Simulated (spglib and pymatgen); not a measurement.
Space group Pm-3m (No. 221); a = b = c = 3.962 Å, α = β = γ = 90.00°

| atom | site | symmetry | x | y | z |
|---|---|---|---|---|---|
| Mn | 3c | 4/mm.m | 0.0000 | 0.5000 | 0.5000 |
| Zn | 1a | m-3m | 0.0000 | 0.0000 | 0.0000 |
| N | 1b | m-3m | 0.5000 | 0.5000 | 0.5000 |

Task: Which reflections appear in the electron diffraction pattern down [211]?

Result: one of each Friedel pair, out to 0.87 1/Å (kinematic intensities, thin crystal, no double diffraction; above 0.5 % of the strongest):

| hkl | g (1/Å) | d (Å) | I (%) |
|---|---|---|---|
| 0 1 -1 | 0.357 | 2.802 | 1.3 |
| 1 -1 -1 | 0.437 | 2.288 | 100 |
| 1 0 -2 | 0.564 | 1.772 | 0.8 |
| 1 -2 0 | 0.564 | 1.772 | 0.8 |
| 0 2 -2 | 0.714 | 1.401 | 59 |
| 1 1 -3 | 0.837 | 1.195 | 28 |
| 1 -3 1 | 0.837 | 1.195 | 28 |
| 2 -2 -2 | 0.874 | 1.144 | 37 |

The structure is the DFT-relaxed one (GGA, GGA+U or r2SCAN) of Materials Project entry mp-15805. By spglib and pymatgen, symprec 0.01 Å.
